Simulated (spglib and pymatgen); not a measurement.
Space group P4/nmm, origin choice 1 (No. 129); a = b = 3.892 Å, c = 8.026 Å, α = β = γ = 90.00°

```tsv
atom	site	symmetry	x	y	z
Gd	2c	4mm	0.5000	0.0000	0.2742
S	2a	-4m2	0.0000	0.0000	0.0000
S	2c	4mm	0.0000	0.5000	0.3671
```

List all atoms of the conventional cell.

6 atoms, in fractional coordinates:

| atom | x | y | z |
|---|---|---|---|
| Gd | 0.0000 | 0.5000 | 0.7258 |
| Gd | 0.5000 | 0.0000 | 0.2742 |
| S | 0.0000 | 0.0000 | 0.0000 |
| S | 0.5000 | 0.5000 | 0.0000 |
| S | 0.0000 | 0.5000 | 0.3671 |
| S | 0.5000 | 0.0000 | 0.6329 |

The structure is the DFT-relaxed one (GGA, GGA+U or r2SCAN) of Materials Project entry mp-1018706. (spglib and pymatgen; tolerance 0.01 Å.)
